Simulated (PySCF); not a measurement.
Gas-phase reaction: SiN + 2 H₂SiNH ⇌ SiH₂(NH₂)₂ + Si₂N

Method: PySCF energies (xtb for GFN2) plus ideal-gas RRHO corrections (1 bar). † marks an energy on the PBE0/def2-TZVP geometry and frequencies; other levels use their own. 6-31G* has spherical d functions here. Open shells (unrestricted): SiN (multiplicity 2), Si₂N (multiplicity 2, electronic degeneracy 4); the rest are closed-shell singlets. GFN2 has no spin-polarisation term. Spin-orbit splitting is ignored; it lowers the true energy and changes the entropy of Si₂N. B3LYP is the form with VWN-RPA correlation. No R ln 2 is added for the mirror-image form of SiH₂(NH₂)₂. H₂SiNH, SiH₂(NH₂)₂: computed as isolated molecules; such fragments, hydroxides, amides, oligomers or adducts are transient or little studied in the gas. The harmonic model lacks anharmonicity and excited electronic states, which grow with temperature; levels with a mode under 35 cm⁻¹ are left out. Internal rotation in SiH₂(NH₂)₂ is treated as a harmonic vibration of one conformer, which makes the entropy rough.

ΔH° and ΔS° at 298 K: B3LYP/6-31G* -565 kJ, -163 J/K; B3LYP/def2-TZVP† -562 kJ, -159 J/K; BLYP/def2-TZVP† -515 kJ, -159 J/K; GFN2-xTB -159 kJ, -158 J/K; M06-2X/def2-TZVP† -616 kJ, -159 J/K.

**Question.** With the heat capacities included, give log10 K (1 bar) at 500, 600, 1600, 1800, 2500 K from B3LYP/6-31G*, B3LYP/def2-TZVP†, BLYP/def2-TZVP†, GFN2-xTB, M06-2X/def2-TZVP†.

**Answer.** 
| T (K) | B3LYP/6-31G* | B3LYP/def2-TZVP† | BLYP/def2-TZVP† | GFN2-xTB | M06-2X/def2-TZVP† |
|---|---|---|---|---|---|
| 500 | 50.5 | 50.4 | 45.5 | 8.4 | 56.1 |
| 600 | 40.7 | 40.7 | 36.6 | 5.7 | 45.4 |
| 1600 | 10.3 | 10.4 | 8.9 | -2.7 | 12.2 |
| 1800 | 8.3 | 8.4 | 7.1 | -3.2 | 10.0 |
| 2500 | 3.8 | 4.0 | 3.0 | -4.4 | 5.1 |
